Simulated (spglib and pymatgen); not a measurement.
Mg$_{2}$H$_{6}$Ru in Fm-3m

```cif
data_H24Mg8Ru4
_chemical_formula_sum 'Mg8 H24 Ru4'
_space_group_name_H-M_alt 'Fm-3m'
_space_group_IT_number 225
_space_group_name_Hall '-F 4 2 3'
_cell_length_a 6.59511
_cell_length_b 6.59511
_cell_length_c 6.59511
_cell_angle_alpha 90.000
_cell_angle_beta 90.000
_cell_angle_gamma 90.000
loop_
_atom_site_label
_atom_site_type_symbol
_atom_site_symmetry_multiplicity
_atom_site_Wyckoff_symbol
_atom_site_fract_x
_atom_site_fract_y
_atom_site_fract_z
_atom_site_occupancy
Mg1 Mg 8 c 0.25000 0.25000 0.25000 1
H1 H 24 e 0.00000 0.00000 0.25304 1
Ru1 Ru 4 a 0.00000 0.00000 0.00000 1
```

### Question
Do the factor-group analysis of the Γ-point phonons.

### Answer
Point group m-3m, 9 atoms in the primitive cell, 27 modes. Γ = A1g + Eg + T1g + 2T2g + 4T1u + T2u. Acoustic: T1u. IR active: 3T1u. Raman active: A1g + Eg + 2T2g. Silent: T1g + T2u. (Labels as in phonopy's character tables, standard setting.)

### Question
State what symmetry allows for the dielectric, piezoelectric and elastic tensors.

### Answer
Point group: m-3m
Centre of inversion: yes
Chiral (Sohncke) group: no
Spontaneous polarisation: forbidden
Dielectric tensor: 1 independent; non-zero ε11, ε22, ε33
Piezoelectric tensor: all zero
Elastic tensor: 3 independent; non-zero C11, C12, C13, C22, C23, C33, C44, C55, C66

(Cartesian frame: a along x, b in the xy plane; Voigt indices.)

Structure: Materials Project mp-697030, relaxed with DFT. Analysis: spglib and pymatgen, 0.01 Å.
